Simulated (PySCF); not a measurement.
C₂H₇BS (SMILES CBSC), singlet, at a GFN2-xTB geometry, with bond 5-3 at 1.8 times its length; CASSCF(4,5)/STO-3G (PySCF).

Input for PySCF:
```python
from pyscf import gto, scf, mcscf
import numpy

mol = gto.Mole()
mol.atom = '''
    B    -0.313550   -0.259293    1.157412
    H    -1.020687   -0.785876    1.926322
    C     0.925491    0.612258    1.595559
    H     1.857103    0.229136    1.177228
    H     1.145474    0.683465    3.538243
    H     0.837946    1.640385    1.241698
    S    -0.748405   -0.518017   -0.528183
    C     0.507296    0.406446   -1.483612
    H     0.461022    1.458662   -1.222777
    H     0.269221    0.272622   -2.533216
    H     1.493201    0.005765   -1.271895
'''
mol.basis = 'sto-3g'
mol.charge = 0
mol.spin = 0
mol.verbose = 4
mol.build()

mf = scf.RHF(mol)
mf.kernel()
mc = mcscf.CASSCF(mf, 5, 4)
mc.fix_spin_(ss=0.0)
mc.kernel()
occ = numpy.linalg.eigvalsh(mc.fcisolver.make_rdm1(mc.ci, mc.ncas, mc.nelecas))[::-1]
ss = mc.fcisolver.spin_square(mc.ci, mc.ncas, mc.nelecas)[0]
print('natural occupations', occ.round(4), ' <S^2>', round(ss, 4))
```

What the program printed (banner, timings and long lists left out):

```
PySCF version 2.14.0

[INPUT] verbose = 4
[INPUT] num. atoms = 11
[INPUT] num. electrons = 40
[INPUT] charge = 0
[INPUT] spin (= nelec alpha-beta = 2S) = 0
[INPUT] symmetry False subgroup None
[INPUT] Mole.unit = angstrom
[INPUT] Symbol           X                Y                Z      unit          X                Y                Z       unit  Magmom
[...]
nuclear repulsion = 147.786053355914
number of shells = 21
number of NR pGTOs = 93
number of NR cGTOs = 31
basis = sto-3g
ecp = {}

******** <class 'pyscf.scf.hf.RHF'> ********
method = RHF
initial guess = minao
damping factor = 0
level_shift factor = 0
DIIS = <class 'pyscf.scf.diis.CDIIS'>
diis_start_cycle = 1
diis_space = 8
diis_damp = 0
SCF conv_tol = 1e-09
SCF conv_tol_grad = None
SCF max_cycles = 50
direct_scf = True
direct_scf_tol = 1e-13
Set gradient conv threshold to 3.16228e-05
Initial guess from minao.
init E= -496.225295465357
[...]
cycle= 1 E= -496.20984483185  delta_E= 0.0155  |g|= 0.31  |ddm|= 3.76
[...]
cycle= 2 E= -496.253892919176  delta_E= -0.044  |g|= 0.0996  |ddm|= 0.624
[...]
cycle= 3 E= -496.257829994782  delta_E= -0.00394  |g|= 0.0297  |ddm|= 0.181
[...]
cycle= 4 E= -496.25828708362  delta_E= -0.000457  |g|= 0.00779  |ddm|= 0.0637
[...]
cycle= 5 E= -496.258316945603  delta_E= -2.99e-05  |g|= 0.0022  |ddm|= 0.0141
[...]
cycle= 6 E= -496.258321519633  delta_E= -4.57e-06  |g|= 0.00055  |ddm|= 0.00654
[...]
cycle= 7 E= -496.258321872762  delta_E= -3.53e-07  |g|= 9.45e-05  |ddm|= 0.00223
[...]
cycle= 8 E= -496.258321881177  delta_E= -8.42e-09  |g|= 3.11e-05  |ddm|= 0.0003
[...]
cycle= 9 E= -496.258321882044  delta_E= -8.66e-10  |g|= 7.13e-06  |ddm|= 0.000115
[...]
Extra cycle  E= -496.258321882086  delta_E= -4.27e-11  |g|= 3.18e-06  |ddm|= 1.53e-05
converged SCF energy = -496.258321882086

******** <class 'pyscf.mcscf.mc1step.CASSCF'> ********
CAS (2e+2e, 5o), ncore = 18, nvir = 8
max_cycle_macro = 50
max_cycle_micro = 4
conv_tol = 1e-07
conv_tol_grad = None
orbital rotation max_stepsize = 0.02
orbital rotation threshold for CI restart = 0.01
augmented hessian ah_max_cycle = 30
augmented hessian ah_conv_tol = 1e-12
augmented hessian ah_linear dependence = 1e-14
augmented hessian ah_level shift = 1e-08
augmented hessian ah_start_tol = 2.5
augmented hessian ah_start_cycle = 3
augmented hessian ah_grad_trust_region = 3
kf_trust_region = 3
kf_interval = 4
ci_response_space = 4
ci_grad_trust_region = 3
with_dep4 0
natorb = False
canonicalization = True
sorting_mo_energy = False
ao2mo_level = 2
internal_rotation = False
******** <class 'pyscf.fci.addons.SpinPenaltyFCISolver'> ********
max. cycles = 50
conv_tol = 1e-08
davidson only = True
linear dependence = 1e-12
level shift = 0.001
max iter space = 12
nroots = 1
pspace_size = 400
spin = None
CASCI E = -496.318533359099  S^2 = 0.0000000
Set conv_tol_grad to 0.000316228
macro iter   1 ( 21 JK    4 micro), CASSCF E = -496.346316110610  dE = -2.77827515e-02  S^2 = 0.0000000
               |grad[o]|=0.0707  |grad[c]|=0.0435  |ddm|=0.0965  |maxRot[o]|=0.196
macro iter   2 ( 21 JK    4 micro), CASSCF E = -496.350121548026  dE = -3.80543742e-03  S^2 = 0.0000000
               |grad[o]|=0.031  |grad[c]|=0.00736  |ddm|=0.0158  |maxRot[o]|=0.306
macro iter   3 ( 21 JK    4 micro), CASSCF E = -496.350490349973  dE = -3.68801947e-04  S^2 = 0.0000000
               |grad[o]|=0.00933  |grad[c]|=0.00119  |ddm|=0.00501  |maxRot[o]|= 0.29
macro iter   4 ( 17 JK    4 micro), CASSCF E = -496.350514585868  dE = -2.42358949e-05  S^2 = 0.0000000
               |grad[o]|=0.00268  |grad[c]|=0.000307  |ddm|=0.00304  |maxRot[o]|=0.0576
macro iter   5 (  3 JK    1 micro), CASSCF E = -496.350515122136  dE = -5.36268033e-07  S^2 = 0.0000000
               |grad[o]|=0.000135  |grad[c]|=5.82e-05  |ddm|=0.000107  |maxRot[o]|=0.00569
macro iter   6 (  4 JK    1 micro), CASSCF E = -496.350515118544  dE =  3.59199248e-09  S^2 = 0.0000000
               |grad[o]|=5e-05  |grad[c]|=5.98e-05  |ddm|=7.14e-05  |maxRot[o]|=0.00104
1-step CASSCF converged in   6 macro ( 87 JK  18 micro) steps
CASSCF canonicalization
Density matrix diagonal elements [1.98353534e+00 1.72131305e+00 2.78279231e-01 1.54816458e-02
 1.39073804e-03]
CASSCF energy = -496.350515118544
CASCI E = -496.350515118544  E(CI) = -2.90351674173110  S^2 = 0.0000000
natural occupations [1.9862e+00 1.7216e+00 2.7840e-01 1.2700e-02 1.1000e-03]  <S^2> 0.0
```
